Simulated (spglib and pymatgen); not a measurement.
# Ca₅(RuN₃)₂ in C2/c

Space group C2/c (No. 15); a = 10.087 Å, b = 6.473 Å, c = 12.619 Å, α = γ = 90.00°, β = 102.70°

```
atom  site  symmetry       x       y       z
----  ----  --------  ------  ------  ------
Ca      4e         2  0.0000  0.3740  0.2500
Ca      8f         1  0.0626  0.2595  0.0004
Ca      8f         1  0.1594  0.1107  0.7191
Ru      8f         1  0.2299  0.0920  0.4414
N       8f         1  0.3577  0.0341  0.3540
N       8f         1  0.2947  0.0316  0.5869
N       8f         1  0.0462  0.0375  0.3738
```

Task: How many optical modes are there at Γ, of which symmetry, and which show in IR and Raman spectra?

Result: Point group 2/m, 26 atoms in the primitive cell, 78 modes. Γ = 19Ag + 20Bg + 19Au + 20Bu. Acoustic: Au + 2Bu. IR active: 18Au + 18Bu. Raman active: 19Ag + 20Bg. Silent: none. (Labels as in phonopy's character tables, standard setting.)

Task: State what symmetry allows for the dielectric, piezoelectric and elastic tensors.

Result: Point group: 2/m
Centre of inversion: yes
Chiral (Sohncke) group: no
Spontaneous polarisation: forbidden
Dielectric tensor: 4 independent; non-zero ε11, ε22, ε33, ε13
Piezoelectric tensor: all zero
Elastic tensor: 13 independent; non-zero C11, C12, C13, C15, C22, C23, C25, C33, C35, C44, C46, C55, C66

(Cartesian frame: b along y, a along x; Voigt indices.)

Coordinates from mp-1029860 of the Materials Project (computed, not measured). Analysis: spglib and pymatgen, 0.01 Å.
